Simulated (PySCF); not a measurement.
Gas-phase reaction: 3 Cd + 3 CH3CHF2 → 3 CdF2 + 2 C3H6 (cyclic)

Computed with PySCF and rigid-rotor harmonic-oscillator thermochemistry at 1 bar. † marks an energy on the PBE0/def2-TZVP geometry and frequencies; other levels use their own. CCSD(T) freezes the core. All species are closed-shell singlets. Cd: scalar-relativistic def2 core potential, no spin-orbit coupling. CCSD(T) isn't extrapolated to the basis-set limit; its ΔH°(298 K) is 185.4 kJ in def2-SVP and 162.1 kJ in def2-TZVPP. The harmonic model lacks anharmonicity and excited electronic states, which grow with temperature; levels with a mode under 35 cm⁻¹ are left out. Internal rotation in CH3CHF2 is treated as a harmonic vibration of one conformer, which makes the entropy rough.

ΔH° and ΔS° at 298 K: BLYP/def2-TZVP† 188 kJ, -84 J/K; CCSD(T)/def2-TZVPP† 162 kJ, -84 J/K; PBE/def2-SVP 208 kJ, -84 J/K; PBE0/def2-TZVP 163 kJ, -84 J/K; ωB97X-V/def2-TZVP† 80 kJ, -84 J/K.

**Question.** With the heat capacities included, give log10 K (1 bar) at 1000, 1200, 1800, 2000, 2500 K from BLYP/def2-TZVP†, CCSD(T)/def2-TZVPP†, PBE/def2-SVP, PBE0/def2-TZVP, ωB97X-V/def2-TZVP†.

**Answer.** 
| T (K) | BLYP/def2-TZVP† | CCSD(T)/def2-TZVPP† | PBE/def2-SVP | PBE0/def2-TZVP | ωB97X-V/def2-TZVP† |
|---|---|---|---|---|---|
| 1000 | -13.9 | -12.6 | -15.0 | -12.6 | -8.3 |
| 1200 | -12.2 | -11.1 | -13.1 | -11.1 | -7.5 |
| 1800 | -9.4 | -8.7 | -10.0 | -8.7 | -6.3 |
| 2000 | -8.9 | -8.2 | -9.4 | -8.2 | -6.1 |
| 2500 | -7.9 | -7.4 | -8.3 | -7.4 | -5.7 |
